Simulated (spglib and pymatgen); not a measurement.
## Sr2CrN3 structure problem

```cif
data_Cr8N24Sr16
_chemical_formula_sum 'Sr16 Cr8 N24'
_space_group_name_H-M_alt 'Cmce'
_space_group_IT_number 64
_space_group_name_Hall '-C 2ac 2'
_cell_length_a 5.62417
_cell_length_b 10.95077
_cell_length_c 12.28543
_cell_angle_alpha 90.000
_cell_angle_beta 90.000
_cell_angle_gamma 90.000
loop_
_space_group_symop_operation_xyz
  'x, y, z'
  '-x, -y, -z'
  '-x+1/2, -y, z+1/2'
  'x+1/2, y, -z+1/2'
  'x, -y, -z'
  '-x, y, z'
  '-x+1/2, y, -z+1/2'
  'x+1/2, -y, z+1/2'
  'x+1/2, y+1/2, z'
  '-x+1/2, -y+1/2, -z'
  '-x, -y+1/2, z+1/2'
  'x, y+1/2, -z+1/2'
  'x+1/2, -y+1/2, -z'
  '-x+1/2, y+1/2, z'
  '-x, y+1/2, -z+1/2'
  'x, -y+1/2, z+1/2'
loop_
_atom_site_label
_atom_site_type_symbol
_atom_site_symmetry_multiplicity
_atom_site_Wyckoff_symbol
_atom_site_fract_x
_atom_site_fract_y
_atom_site_fract_z
_atom_site_occupancy
Sr1 Sr 8 f 0.00000 0.05625 0.14339 1
Sr2 Sr 8 f 0.00000 0.35852 0.07776 1
Cr1 Cr 8 f 0.00000 0.24459 0.33544 1
N1 N 8 f 0.00000 0.33957 0.45115 1
N2 N 8 f 0.00000 0.08849 0.36824 1
N3 N 8 e 0.25000 0.27829 0.25000 1
```

Compute the powder pattern for neutron radiation (λ = 1.5401 Å).

Simulated powder pattern, neutron, λ = 1.5401 Å (kinematic, ideal powder, no thermal factors, coherent scattering alone; the 30 strongest lines at most, above 1 %, up to 2θ = 90°):

```csv
2θ (°),d (Å),I/Imax (%),hkl
16.17,5.475,26,(020)
22.90,3.879,25,(112)
31.79,2.812,72,(200)
33.41,2.679,49,(024)
33.50,2.672,73,(041)
35.06,2.557,47,(202)
35.87,2.501,46,(042)
36.60,2.452,26,(133)
38.83,2.317,44,(222)
40.18,2.242,100,(025)
43.59,2.074,77,(204)
46.23,1.962,42,(240)
51.61,1.769,82,(243)
52.12,1.753,75,(225)
52.23,1.750,25,(062)
60.91,1.519,31,(261)
65.86,1.416,37,(246)
66.41,1.406,60,(400)
68.39,1.370,45,(264)
72.09,1.309,47,(228)
72.76,1.298,35,(083)
76.42,1.245,26,(424)
76.47,1.244,38,(441)
77.81,1.226,34,(266)
77.85,1.226,27,(442)
77.92,1.225,38,(281)
79.98,1.198,32,(229)
80.55,1.191,70,(425)
81.89,1.175,25,(068)
89.27,1.096,25,(462)
```

Coordinates from mp-1029923 of the Materials Project (computed, not measured). Analysis: spglib and pymatgen, 0.01 Å.
